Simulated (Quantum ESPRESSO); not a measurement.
## How field gradients follow strain in Mg3ZnO4 (Pm-3m)

```
CELL_PARAMETERS angstrom
      4.28008     0.00000     0.00000
      0.00000     4.28008     0.00000
      0.00000     0.00000     4.28008
ATOMIC_POSITIONS crystal
  Mg 0.00000 0.50000 0.50000
  Mg 0.50000 0.00000 0.50000
  Mg 0.50000 0.50000 0.00000
  Zn 0.00000 0.00000 0.00000
  O  0.50000 0.00000 0.00000
  O  0.00000 0.50000 0.00000
  O  0.00000 0.00000 0.50000
  O  0.50000 0.50000 0.50000
```
The cell was made here from a computed Materials Project entry: atoms relaxed in the unchanged cell (PBE without dispersion, pw.x of a modified build of Quantum ESPRESSO, symmetry kept). The parent is Mg3ZnO4 in Pm-3m; whether this form has been observed was not checked. Stability against distortions was not tested.

The last row's change in full: strained by +2 % along the cube axis and by -1 % across it, atoms relaxed (PBE, pw.x of Quantum ESPRESSO); the other rows go along the same path.

Method: field gradients by the PAW reconstruction of the field gradient on a scalar-relativistic PBE ground state (Quantum ESPRESSO, JTH datasets), 22.5 Ha, k-mesh 5×5×5 through Γ. Values are those of the named site's first atom. Cores are frozen. Against all-electron runs on small test molecules, this scheme's |Vzz| missed by +4 % on Zn, −2 to +6 % on O. Mg had no test against all-electron runs.

Unchanged cell: Vzz Mg2 (a.u.) = -0.009, Vzz Zn (a.u.) = 0.000, Vzz O1 (a.u.) = 0.410, Vzz O2 (a.u.) = 0.410, Vzz O3 (a.u.) = 0.000.

### Question
How do these values move along the path (axial strain (%): -2, +2)?

### Answer
| axial strain (%) | Vzz Mg2 (a.u.) | Vzz Zn (a.u.) | Vzz O1 (a.u.) | Vzz O2 (a.u.) | Vzz O3 (a.u.) |
|---|---|---|---|---|---|
| -2 | -0.089 | -0.183 | 0.399 | 0.432 | -0.045 |
| 0 | -0.009 | 0.000 | 0.410 | 0.410 | 0.000 |
| +2 | 0.065 | 0.180 | 0.420 | 0.390 | 0.043 |

As single numbers, gradients under 0.02 a.u. lie near what cutoff and mesh leave (some 0.003 a.u. in our sweeps); these rows share cutoff and mesh counts, so their differences are steadier.
